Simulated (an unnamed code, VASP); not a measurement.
# BaThO3: VASP beside the unnamed code, part 2 of 2

Aim: how closely do two programs agree when they are given the same cell, functional and k mesh?

VASP 6.6.1 and the unnamed code.

So far. Step 2 (unnamed code: electric field gradients, LDA): The run ends at a pressure of 2.52 GPa.

The database entry behind the starting cell is an old determination (1934), so it need not match the best structure at ambient conditions.

### Step 3. VASP: electric field gradients, LDA

Level of this step: LDA; plane waves and PAW (Th, Ba_sv_GW, O) (VASP).

The same cell, functional (in two slightly different forms), mesh and smearing now go to VASP, with its own data sets and cutoff.

Lines of VASP's logs that name or quote its potential files are left out.

INCAR

```
SYSTEM = BaThO3
PREC = Accurate
ENCUT = 560
EDIFF = 1E-07
NELM = 100
ISMEAR = -1
SIGMA = 0.05
LREAL = .FALSE.
ALGO = Normal
GGA = CA
NBANDS = 26
LASPH = .TRUE.
LORBIT = 11
LWAVE = .FALSE.
LCHARG = .FALSE.
KPAR = 4
LEFG = .TRUE.
ICORELEVEL = 1
```

POSCAR

```
BaThO3
1.0
    4.4800000000      0.0000000000      0.0000000000
    0.0000000000      4.4800000000      0.0000000000
    0.0000000000      0.0000000000      4.4800000000
Th Ba O
1 1 3
Direct
    0.5000000000      0.5000000000      0.5000000000
    0.0000000000      0.0000000000      0.0000000000
    0.5000000000      0.0000000000      0.5000000000
    0.0000000000      0.5000000000      0.5000000000
    0.5000000000      0.5000000000      0.0000000000
```

KPOINTS

```
Automatic mesh
0
Gamma
6 6 6
0 0 0
```

The projector-augmented-wave data sets are Th, Ba_sv_GW and O (PBE family, release 64).

Launch:

```console
$ mpirun -np 4 vasp_std
```

Numbers of over 12 decimals in the logs are rounded to 6 here.

The log of the run:

```text
[banner, memory and clock lines left out]
running    4 mpi-ranks, on    1 nodes
 distrk:  each k-point on    1 cores,    4 groups
 distr:  one band on    1 cores,    1 groups

 POSCAR found type information on POSCAR ThBaO
 POSCAR found :  3 types and       5 ions
|                                                                             |
|               ----> ADVICE to this user running VASP <----                  |
|                                                                             |
|     You enforced a specific xc type in the INCAR file but a different       |
|     [... a line on the potential file left out ...]
|     I HOPE YOU KNOW WHAT YOU ARE DOING!                                     |
|                                                                             |

 LDA part: xc-table for (Slater(with rela. corr.)+CA(PZ))
 , standard interpolation
 POSCAR, INCAR and KPOINTS ok, starting setup
 FFT: planning ... GRIDC
 FFT: planning ... GRID_SOFT
 FFT: planning ... GRID
 WAVECAR not read
 entering main loop
       N       E                     dE             d eps       ncg     rms          rms(c)
DAV:   1     0.544569852585E+03    0.54457E+03   -0.18298E+04  1040   0.162E+03
DAV:   2     0.775261324767E+02   -0.46704E+03   -0.45572E+03  1328   0.487E+02
DAV:   3    -0.469647731707E+02   -0.12449E+03   -0.12118E+03  1842   0.228E+02
DAV:   4    -0.537675403767E+02   -0.68028E+01   -0.67864E+01  1776   0.606E+01
DAV:   5    -0.540280289534E+02   -0.26049E+00   -0.26024E+00  1796   0.945E+00    0.554E+01
DAV:   6    -0.460747655064E+02    0.79533E+01   -0.51203E+01  1228   0.391E+01    0.486E+01
DAV:   7    -0.459174928398E+02    0.15727E+00   -0.72691E+00  1808   0.248E+01    0.307E+01
DAV:   8    -0.458305070041E+02    0.86986E-01   -0.17868E+00  1434   0.840E+00    0.805E+00
DAV:   9    -0.457501579905E+02    0.80349E-01   -0.67583E-01  1646   0.605E+00    0.658E-01
DAV:  10    -0.457523175644E+02   -0.21596E-02   -0.35560E-02  1576   0.121E+00    0.929E-01
DAV:  11    -0.457510439672E+02    0.12736E-02   -0.43846E-03  1680   0.564E-01    0.239E-01
DAV:  12    -0.457509731901E+02    0.70777E-04   -0.15737E-03  1656   0.228E-01    0.130E-01
DAV:  13    -0.457509624577E+02    0.10732E-04   -0.11670E-04  1652   0.880E-02    0.916E-02
DAV:  14    -0.457509627274E+02   -0.26969E-06   -0.10758E-05  1548   0.234E-02    0.323E-02
DAV:  15    -0.457509613741E+02    0.13533E-05   -0.43547E-06  1792   0.140E-02    0.995E-03
DAV:  16    -0.457509612626E+02    0.11149E-06   -0.23209E-06  1536   0.791E-03    0.401E-03
DAV:  17    -0.457509612402E+02    0.22363E-07   -0.25881E-07  1072   0.418E-03
ion   1
     0.0000000     0.0000000    -0.0000000     0.0000000     0.0000000     0.0000000
     0.0000714     0.0000000    -0.0000000     0.0000000     0.0000000     0.0000000
     0.0000984     0.0000000    -0.0000000     0.0000000     0.0000000     0.0000000
     0.0001354     0.0000000    -0.0000000     0.0000000     0.0000000     0.0000000
     0.0001865     0.0000000    -0.0000000     0.0000000     0.0000000     0.0000000

     0.0000000    -0.0000000    -0.0000000     0.0000000    -0.0000000    -0.0000000
     0.0000714    -0.0000000    -0.0000000     0.0000000    -0.0000000    -0.0000000
     0.0000984    -0.0000000    -0.0000000     0.0000000    -0.0000000    -0.0000000
     0.0001354    -0.0000000    -0.0000000     0.0000000    -0.0000000    -0.0000000
     0.0001865    -0.0000000    -0.0000000     0.0000000    -0.0000000    -0.0000000

ion   2
     0.0000000     0.0000000    -0.0000000     0.0000000    -0.0000000    -0.0000000
     0.0000600     0.0000000    -0.0000000     0.0000000    -0.0000000    -0.0000000
     0.0000826     0.0000000    -0.0000000     0.0000000    -0.0000000    -0.0000000
     0.0001137     0.0000000    -0.0000000     0.0000000    -0.0000000    -0.0000000
     0.0001566     0.0000000    -0.0000000     0.0000000    -0.0000000    -0.0000000

     0.0000000    -0.0000000    -0.0000000     0.0000000    -0.0000000    -0.0000000
     0.0000600    -0.0000000    -0.0000000     0.0000000    -0.0000000    -0.0000000
     0.0000826    -0.0000000    -0.0000000     0.0000000    -0.0000000    -0.0000000
     0.0001137    -0.0000000    -0.0000000     0.0000000    -0.0000000    -0.0000000
     0.0001566    -0.0000000    -0.0000000     0.0000000    -0.0000000    -0.0000000

ion   3
     0.0000000     0.0000000    -0.0000000    -9.6761597    -0.0000000   -16.7596002
     0.0000293     0.0000000    -0.0000000    -9.6761596    -0.0000000   -16.7596000
     0.0000403     0.0000000    -0.0000000    -9.6761595    -0.0000000   -16.7595999
     0.0000555     0.0000000    -0.0000000    -9.6761594    -0.0000000   -16.7595997
     0.0000765     0.0000000    -0.0000000    -9.6761592    -0.0000000   -16.7595994

     0.0000000     0.0000000    -0.0000000   -26.5109447    -0.0000000   -45.9183031
     0.0000293     0.0000000    -0.0000000   -26.5109383    -0.0000000   -45.9182921
     0.0000403     0.0000000    -0.0000000   -26.5109340    -0.0000000   -45.9182847
     0.0000555     0.0000000    -0.0000000   -26.5109267    -0.0000000   -45.9182721
     0.0000765     0.0000000    -0.0000000   -26.5109145    -0.0000000   -45.9182509

ion   4
     0.0000000     0.0000000    -0.0000000    -9.6761597    -0.0000000    16.7596002
     0.0000293     0.0000000    -0.0000000    -9.6761596    -0.0000000    16.7596000
     0.0000403     0.0000000    -0.0000000    -9.6761595    -0.0000000    16.7595999
     0.0000555     0.0000000    -0.0000000    -9.6761594    -0.0000000    16.7595997
     0.0000765     0.0000000    -0.0000000    -9.6761592    -0.0000000    16.7595994

     0.0000000     0.0000000    -0.0000000   -26.5109447    -0.0000000    45.9183031
     0.0000293     0.0000000    -0.0000000   -26.5109383    -0.0000000    45.9182921
     0.0000403     0.0000000    -0.0000000   -26.5109340    -0.0000000    45.9182847
     0.0000555     0.0000000    -0.0000000   -26.5109267    -0.0000000    45.9182721
     0.0000765     0.0000000    -0.0000000   -26.5109145    -0.0000000    45.9182509

ion   5
     0.0000000    -0.0000000     0.0000000    19.3523193     0.0000000    -0.0000000
     0.0000293    -0.0000000     0.0000000    19.3523192     0.0000000    -0.0000000
     0.0000403    -0.0000000     0.0000000    19.3523191     0.0000000    -0.0000000
     0.0000555    -0.0000000     0.0000000    19.3523189     0.0000000    -0.0000000
     0.0000765    -0.0000000     0.0000000    19.3523184     0.0000000    -0.0000000

     0.0000000    -0.0000000     0.0000000    53.0218894     0.0000000    -0.0000000
     0.0000293    -0.0000000     0.0000000    53.0218766     0.0000000    -0.0000000
     0.0000403    -0.0000000     0.0000000    53.0218680     0.0000000    -0.0000000
     0.0000555    -0.0000000     0.0000000    53.0218535     0.0000000    -0.0000000
     0.0000765    -0.0000000     0.0000000    53.0218290     0.0000000    -0.0000000

   1 F= -.45750961E+02 E0= -.45750961E+02  d E =-.218727E-10
```

Parts of OUTCAR (step 3):

```text
ion  position               nearest neighbor table
   1  0.500  0.500  0.500-   3 2.24   4 2.24   5 2.24   5 2.24   3 2.24   4 2.24
   2  0.000  0.000  0.000-
   3  0.500  0.000  0.500-   1 2.24   1 2.24
   4  0.000  0.500  0.500-   1 2.24   1 2.24
   5  0.500  0.500  0.000-   1 2.24   1 2.24

  LATTYP: Found a simple cubic cell.
 ALAT       =     4.4800000000

 Subroutine GETGRP returns: Found 48 space group operations
 (whereof 48 operations were pure point group operations)

The static configuration has the point symmetry O_h .

 Found     20 irreducible k-points:

   k-points           NKPTS =     20   k-points in BZ     NKDIM =     20   number of bands    NBANDS=     26

   dimension x,y,z NGX =    36 NGY =   36 NGZ =   36
   dimension x,y,z NGXF=    72 NGYF=   72 NGZF=   72

   ENCUT  =  560.0 eV  41.16 Ry    6.42 a.u.   8.64  8.64  8.64*2*pi/ulx,y,z

   NELECT =      40.0000    total number of electrons

 k-points in reciprocal lattice and weights: Automatic mesh
   0.00000000  0.00000000  0.00000000       0.005
   0.16666667  0.00000000  0.00000000       0.028
   0.33333333  0.00000000  0.00000000       0.028
   0.50000000  0.00000000  0.00000000       0.014
   0.16666667  0.16666667  0.00000000       0.056
   0.33333333  0.16666667  0.00000000       0.111
   0.50000000  0.16666667  0.00000000       0.056
   0.33333333  0.33333333  0.00000000       0.056
   0.50000000  0.33333333  0.00000000       0.056
[...]
0.50000000  0.50000000  0.33333333       0.028
   0.50000000  0.50000000  0.50000000       0.005

 the core state eigenenergies are
   1-  1s-109979.3555  2s -20377.1741  2p -17038.7700  3s  -5095.7412  3p  -4164.3243
       3d  -3332.0488  4s  -1269.7816  4p   -965.4243  4d   -650.7694  4f   -313.8725
       5s   -267.4581  5p   -174.8113  5d    -75.3151
   2-  1s -37238.4149  2s  -5875.8841  2p  -5267.0942  3s  -1231.3593  3p  -1036.2934
       3d   -753.2540  4s   -232.4239  4p   -169.5244  4d    -78.2512
   3-  1s   -499.8285
   4-  1s   -499.8285
   5-  1s   -499.8285

 E-fermi :   5.7246

 k-point     1 :       0.0000    0.0000    0.0000
  band No.  band energies     occupation
    ...
     16       2.4530      2.00000
     17       2.4530      2.00000
     18       4.6177      2.00000
     19       4.6177      2.00000
     20       4.6177      2.00000
     21       7.4660      0.00000
     22       7.4660      0.00000
     23       7.6119      0.00000
     24       7.9480      0.00000
     25       7.9480      0.00000
    ...

 k-point     2 :       0.1667    0.0000    0.0000
  band No.  band energies     occupation
    ...
     16       2.3786      2.00000
     17       2.3786      2.00000
     18       3.8748      2.00000
     19       4.5524      2.00000
     20       4.5524      2.00000
     21       7.7966      0.00000
     22       7.8131      0.00000
     23       8.0748      0.00000
     24       8.1800      0.00000
     25       8.3853      0.00000
    ...

 k-point     3 :       0.3333    0.0000    0.0000
  band No.  band energies     occupation
    ...
     16       2.2049      2.00000
     17       2.2049      2.00000
     18       2.5280      2.00000
     19       4.4436      2.00000
     20       4.4436      2.00000
     21       8.4349      0.00000
     22       8.4977      0.00000
     23       8.5404      0.00000
     24       9.3967      0.00000
     25       9.3980      0.00000
    ...

  Total        1.8201727      1.8201727      1.8201727      0.0000000     -0.0000000     -0.0000000
  in kB       32.4331513     32.4331513     32.4331513      0.0000000     -0.0000000     -0.0000000
  external PRESSURE =      32.4331513 kB  Pullay stress =       0.0000000 kB

  energy-cutoff  :      560.00
  volume of cell :       89.92
      direct lattice vectors                 reciprocal lattice vectors
     4.480000000  0.000000000  0.000000000     0.223214286  0.000000000  0.000000000
     0.000000000  4.480000000  0.000000000     0.000000000  0.223214286  0.000000000
     0.000000000  0.000000000  4.480000000     0.000000000  0.000000000  0.223214286

 POSITION                                       TOTAL-FORCE (eV/Angst)
 -----------------------------------------------------------------------------------
      2.24000      2.24000      2.24000         0.000000      0.000000      0.000000
      0.00000      0.00000      0.00000         0.000000      0.000000      0.000000
      2.24000      0.00000      2.24000         0.000000      0.000000      0.000000
      0.00000      2.24000      2.24000         0.000000      0.000000      0.000000
      2.24000      2.24000      0.00000         0.000000      0.000000      0.000000
 -----------------------------------------------------------------------------------
    total drift:                                0.000000      0.000000      0.000000

  FREE ENERGIE OF THE ION-ELECTRON SYSTEM (eV)
  ---------------------------------------------------
  free  energy   TOTEN  =       -45.7509612402 eV

  energy  without entropy=      -45.7509612402  energy(sigma->0) =      -45.75096124

 Electric field gradients after diagonalization (V/A^2)
 (convention: |V_zz| > |V_xx| > |V_yy|)
----------------------------------------------------------------------
 ion       V_xx      V_yy      V_zz     asymmetry (V_yy - V_xx)/ V_zz
----------------------------------------------------------------------
   1       0.000     0.000     0.000      -0.147
   2      -0.000     0.000     0.000       0.423
   3      30.003    30.003   -60.006       0.000
   4      30.003    30.003   -60.006       0.000
   5      30.003    30.003   -60.006       0.000
----------------------------------------------------------------------

 total charge
# of ion       s       p       d       f       tot
--------------------------------------------------
    1        2.152   5.981   1.084   0.804  10.022
    2        1.878   4.497   0.082   0.013   6.469
    3        1.559   3.440   0.000   0.000   4.998
    4        1.559   3.440   0.000   0.000   4.998
    5        1.559   3.440   0.000   0.000   4.998
--------------------------------------------------
tot          8.706  20.797   1.166   0.817  31.486

[... 3 further parts left out ...]
```

These are scalar-relativistic Kohn-Sham levels of the ground state, with no core hole, so they are not binding energies. The PAW data sets were made with PBE, a small mismatch for LDA.

### Step 4. Side by side

Known differences besides the PAW data sets themselves: the two LDA forms differ slightly; the unnamed code adds the response of the frozen cores to the gradients, VASP leaves it out; the cutoff is 420 eV in the unnamed code and 560 eV in VASP. Total energies have different zeros and are not compared.

The two programs side by side:

```
              quantity  unnamed  VASP  difference
gap on the k mesh (eV)   2.884  2.848      +0.036
      Vzz at O3 (V/Å²)   -56.5  -60.0        +3.5
      Vzz at O4 (V/Å²)   -56.5  -60.0        +3.5
      Vzz at O5 (V/Å²)   -56.5  -60.0        +3.5
```

### Step 5. VASP: electric field gradients, r2SCAN

Field gradients test the density near the nuclei, where the PAW reconstruction matters most.

Edit INCAR of step 3 so:

```diff
@@ -9,5 +9,5 @@
 ALGO = Normal
-GGA = CA
+METAGGA = R2SCAN
+LASPH = .TRUE.
 NBANDS = 26
-LASPH = .TRUE.
 LORBIT = 11
@@ -17,2 +17 @@
 LEFG = .TRUE.
-ICORELEVEL = 1
```

POSCAR is that of step 3.

KPOINTS is that of step 3.

Launch:

```console
$ mpirun -np 4 vasp_std
```

The log of the run:

```text
[banner, memory and clock lines left out]
running    4 mpi-ranks, on    1 nodes
[...]
[... a notice as in an earlier step ...]

 LDA part: xc-table for (None), standard interpolation
 POSCAR, INCAR and KPOINTS ok, starting setup
[...]
entering main loop
       N       E                     dE             d eps       ncg     rms          rms(c)
DAV:   1     0.461709177577E+03    0.46171E+03   -0.18766E+04  1040   0.166E+03
DAV:   2    -0.298936845187E+02   -0.49160E+03   -0.47975E+03  1400   0.507E+02
DAV:   3    -0.150562034492E+03   -0.12067E+03   -0.11717E+03  1806   0.227E+02
DAV:   4    -0.157322843206E+03   -0.67608E+01   -0.67455E+01  1824   0.609E+01
[...]
DAV:  17    -0.136807497175E+03   -0.19114E-06   -0.58852E-07  1380   0.516E-03    0.627E-03
DAV:  18    -0.136807497410E+03   -0.23504E-06   -0.12840E-07   926   0.304E-03    0.136E-03
DAV:  19    -0.136807497481E+03   -0.71025E-07   -0.50550E-08   838   0.351E-03
ion   1
     0.0000000     0.0000000    -0.0000000    -0.0000000    -0.0000000    -0.0000000
[...]
0.0000000    -0.0000000     0.0000000   -25.9569591     0.0000000    44.9587720
     0.0000293    -0.0000000     0.0000000   -25.9569529     0.0000000    44.9587612
     0.0000403    -0.0000000     0.0000000   -25.9569487     0.0000000    44.9587539
     0.0000555    -0.0000000     0.0000000   -25.9569415     0.0000000    44.9587415
     0.0000765    -0.0000000     0.0000000   -25.9569295     0.0000000    44.9587206

ion   5
     0.0000000     0.0000000    -0.0000000    18.7810189    -0.0000000     0.0000000
     0.0000293     0.0000000    -0.0000000    18.7810187    -0.0000000     0.0000000
     0.0000403     0.0000000    -0.0000000    18.7810186    -0.0000000     0.0000000
     0.0000555     0.0000000    -0.0000000    18.7810184    -0.0000000     0.0000000
     0.0000765     0.0000000    -0.0000000    18.7810180    -0.0000000     0.0000000

     0.0000000     0.0000000    -0.0000000    51.9139183    -0.0000000     0.0000000
     0.0000293     0.0000000    -0.0000000    51.9139057    -0.0000000     0.0000000
     0.0000403     0.0000000    -0.0000000    51.9138973    -0.0000000     0.0000000
     0.0000555     0.0000000    -0.0000000    51.9138830    -0.0000000     0.0000000
     0.0000765     0.0000000    -0.0000000    51.9138589    -0.0000000     0.0000000

   1 F= -.13680750E+03 E0= -.13680750E+03  d E =-.373988E-10
```

From OUTCAR (step 5):

```text
  Total        4.7791819      4.7791819      4.7791819      0.0000000      0.0000000     -0.0000000
  in kB       85.1589115     85.1589115     85.1589115      0.0000000      0.0000000     -0.0000000
  external PRESSURE =      85.1589115 kB  Pullay stress =       0.0000000 kB

  FREE ENERGIE OF THE ION-ELECTRON SYSTEM (eV)
  ---------------------------------------------------
  free  energy   TOTEN  =      -136.8074974813 eV

  energy  without entropy=     -136.8074974813  energy(sigma->0) =     -136.80749748

[... 3 parts as in an earlier step ...]

[... 1 further part left out ...]
[key lines of the parts left out:]
E-fermi :   5.7842
```

The run ends at a pressure of 8.52 GPa.

### Step 6. The unnamed code: electric field gradients, r2SCAN

The same cell, functional, mesh and smearing now go to the unnamed code, which takes its cutoff from its data sets.

input.yaml

```yaml
crystal:
  lattice:
    - [4.48, 0.0, 0.0]
    - [0.0, 4.48, 0.0]
    - [0.0, 0.0, 4.48]
  atoms:
    - { symbol: Th, position: [0.5, 0.5, 0.5] }
    - { symbol: Ba, position: [0.0, 0.0, 0.0] }
    - { symbol: O, position: [0.5, 0.0, 0.5] }
    - { symbol: O, position: [0.0, 0.5, 0.5] }
    - { symbol: O, position: [0.5, 0.5, 0.0] }
hamiltonian:
  xc: r2scan
  pseudopotentials: { kind: paw }
kpoints:
  mp_grid: { grid: [6, 6, 6] }
scf:
  occupations: { method: fermi_dirac, width: 0.05 }
  n_extra_bands: 5
output:
  forces: true
  stress: true
  eigenvalues: true
  efg: {}
  write_density: true
  write_potential: true
  elf: true
  volumetric_format: npy
```

Launch:

```console
$ dft run input.yaml --threads 2 --pin off --max-ram 4608MiB --backend cpu --events-out ev --progress --plain --runs-dir out
```

The log of the run:

```text
[...]
Crystal: 5 atoms, lattice volume = 89.915 Å³
Basis set: ecut = 500 eV, 2301 PW (Γ), exchange–correlation on 144×144×144 points (64 copies of the dense FFT grid, shifted against one another)
Bands: 25, of which v1, the nominal top of the filled ones, is band 20 counted from 1 (19 counted from 0)
Symmetry: 48 space group operations
[...]
k-points: 20 of 216
[...]
k-point 0: bands = [... 16 lower, 7.8946, 10.0934, 10.0934, 10.0934, 13.4792, 13.4792, 13.9666, 14.0719, ... 1 higher]
  k-point 1: bands = [... 16 lower, 7.8243, 9.3366, 10.0282, 10.0282, 13.8182, 13.8241, 14.1953, 14.4996, ... 1 higher]
  k-point 2: bands = [... 16 lower, 7.6607, 8.0134, 9.9175, 9.9175, 14.5356, 14.5383, 14.5651, 15.4955, ... 1 higher]
  k-point 19: bands = [... 16 lower, 7.1555, 8.8670, 8.8670, 8.8670, 14.4377, 14.4377, 14.4377, 15.5699, ... 1 higher]
[key lines of the parts left out:]
SCF converged after 7 iterations
Free energy (F): -20924.453379 eV
Fermi energy:    11.820663 eV
P = ⅓ Tr σ = 8.4841 GPa (84.841 kbar)
```

The job ended after 14 s (2 threads of Arm Neoverse N1, shared host; peak memory 0.66 GiB).

The run ends at a pressure of 8.48 GPa.

### Step 7. Comparison

What differs besides the data sets and the points named for the pairs above, as far as they apply: VASP keeps PBE cores, the unnamed code makes them for the functional; the cutoff is 500 eV in the unnamed code and 560 eV in VASP. Total energies have different zeros and are not compared.

The two programs side by side:

```
              quantity  unnamed  VASP  difference
gap on the k mesh (eV)   3.386  3.413      -0.027
      Vzz at O3 (V/Å²)   -55.9  -58.9        +3.0
      Vzz at O4 (V/Å²)   -55.9  -58.9        +3.0
      Vzz at O5 (V/Å²)   -55.9  -58.9        +3.0
```

### Step 8. What came out

* difference in Vzz at O3 (electric field gradients, LDA): 3.5 V/Å²
* difference in Vzz at O3 (electric field gradients, r2SCAN): 3.0 V/Å²

In words: The difference in Vzz at O3 is 3.5 V/Å² (electric field gradients, LDA). How closely two codes agree says nothing of how well the functional describes the real material.

[Lines on the potential files, build, host, timing and source positions are cut from VASP's logs without a mark.]

[Logs are printed without paths, hosts, clocks, repeated set-up lines and the standing remarks that a program may print on its own settings, such as how far it seeks lower states.]

[Hosts, paths, dates, database ids (printed as entryN), source tags and the programs' standing remarks are cut or masked in the printed files.]
